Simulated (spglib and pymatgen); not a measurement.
## Cs2AsH3SeO8 in P-1

```cif
data_H6As2Cs4O16Se2
_chemical_formula_sum 'Cs4 H6 As2 Se2 O16'
_space_group_name_H-M_alt 'P-1'
_space_group_IT_number 2
_space_group_name_Hall '-P 1'
_cell_length_a 8.16281
_cell_length_b 8.19730
_cell_length_c 8.22818
_cell_angle_alpha 87.670
_cell_angle_beta 89.436
_cell_angle_gamma 78.457
loop_
_space_group_symop_operation_xyz
  'x, y, z'
  '-x, -y, -z'
loop_
_atom_site_label
_atom_site_type_symbol
_atom_site_symmetry_multiplicity
_atom_site_Wyckoff_symbol
_atom_site_fract_x
_atom_site_fract_y
_atom_site_fract_z
_atom_site_occupancy
Cs1 Cs 2 i 0.88200 0.23200 0.16780 1
Cs2 Cs 2 i 0.39210 0.72370 0.33340 1
H1 H 1 d 0.50000 0.00000 0.00000 1
H2 H 1 g 0.00000 0.50000 0.50000 1
H3 H 2 i 0.76360 0.62070 0.04210 1
H4 H 2 i 0.27170 0.12540 0.39600 1
As1 As 2 i 0.39760 0.25030 0.17670 1
Se1 Se 2 i 0.11290 0.24710 0.67450 1
O1 O 2 i 0.50360 0.34120 0.30570 1
O2 O 2 i 0.00600 0.83560 0.19480 1
O3 O 2 i 0.24460 0.40540 0.07650 1
O4 O 2 i 0.24990 0.09740 0.58450 1
O5 O 2 i 0.51610 0.14040 0.02820 1
O6 O 2 i 0.01530 0.64390 0.47540 1
O7 O 2 i 0.27770 0.11640 0.27170 1
O8 O 2 i 0.21420 0.37990 0.75960 1
```

**Question.** Do the factor-group analysis of the Γ-point phonons.

**Answer.** Point group -1, 30 atoms in the primitive cell, 90 modes. Γ = 42Ag + 48Au. Acoustic: 3Au. IR active: 45Au. Raman active: 42Ag. Silent: none. (Labels as in phonopy's character tables, standard setting.)

The structure is the DFT-relaxed one (GGA, GGA+U or r2SCAN) of Materials Project entry mp-1226376. By spglib and pymatgen, symprec 0.01 Å.
